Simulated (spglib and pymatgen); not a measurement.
**MgNi2P: one structure**

Given:

```
MgNi2P
1.0
    6.39196     0.00000     0.00000
    0.00000     6.28754     0.00000
    0.00000     0.00000     4.98216
Mg Ni P
4 8 4
Cartesian
  3.31685   4.71565   0.63338
  3.07511   1.57188   4.34878
  6.27109   1.57188   3.12446
  0.12087   4.71565   1.85770
  4.30965   5.95122   2.98586
  2.08231   0.33632   1.99630
  5.27829   0.33632   0.49478
  1.11367   5.95122   4.48738
  1.11367   3.48009   4.48738
  5.27829   2.80745   0.49478
  2.08231   2.80745   1.99630
  4.30965   3.48009   2.98586
  0.80756   1.57188   0.61475
  5.58440   4.71565   4.36741
  2.38842   4.71565   3.10583
  4.00354   1.57188   1.87633
```

Find the space group, the conventional cell and the occupied Wyckoff positions.

Orthorhombic, point group mmm, Pearson symbol oP16; the primitive cell holds 16 atoms. Sites, in one of the equivalent choices of origin:

Space group Pnma (No. 62); a = 6.3920 Å, b = 6.2875 Å, c = 4.9822 Å, α = β = γ = 90.00°

```json
[
 {"atom": "Mg", "site": "4c", "symmetry": ".m.", "x": "0.0189", "y": "0.7500", "z": "0.3729"},
 {"atom": "Ni", "site": "8d", "symmetry": "1", "x": "0.3258", "y": "0.0535", "z": "0.4007"},
 {"atom": "P", "site": "4c", "symmetry": ".m.", "x": "0.1263", "y": "0.2500", "z": "0.1234"}
]
```

The structure is the DFT-relaxed one (GGA, GGA+U or r2SCAN) of Materials Project entry mp-17942. Analysis: spglib and pymatgen, 0.01 Å.
